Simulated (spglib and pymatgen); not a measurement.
```
CELL_PARAMETERS angstrom
      2.77542     1.60239     8.80277
     -2.77542     1.60239     8.80277
      0.00000    -3.20477     8.80277
ATOMIC_POSITIONS crystal
  Gd 0.14275 0.14275 0.14275
  Gd 0.85725 0.85725 0.85725
  Gd 0.00000 0.00000 0.00000
  Al 0.58642 0.07595 0.58642
  Al 0.41358 0.92405 0.41358
  Al 0.58642 0.58642 0.07595
  Al 0.41358 0.41358 0.92405
  Al 0.07595 0.58642 0.58642
  Al 0.92405 0.41358 0.41358
  Al 0.50000 0.50000 0.50000
  Ag 0.33571 0.33571 0.33571
  Ag 0.66429 0.66429 0.66429
```

Compute the reciprocal basis b1, b2, b3 (a_i·b_j = 2π δ_ij).

rows in 1/Å:
```
 1.1319   0.6535   0.2379
-1.1319   0.6535   0.2379
 0.0000  -1.3070   0.2379
```

Zone volume 1.056 Å⁻³.

How many irreducible k-points remain of a Γ-centred 7×7×7 mesh, with time reversal?

44 of 343.

The structure is the DFT-relaxed one (GGA, GGA+U or r2SCAN) of Materials Project entry mp-637182. Analysis: spglib and pymatgen, 0.01 Å.
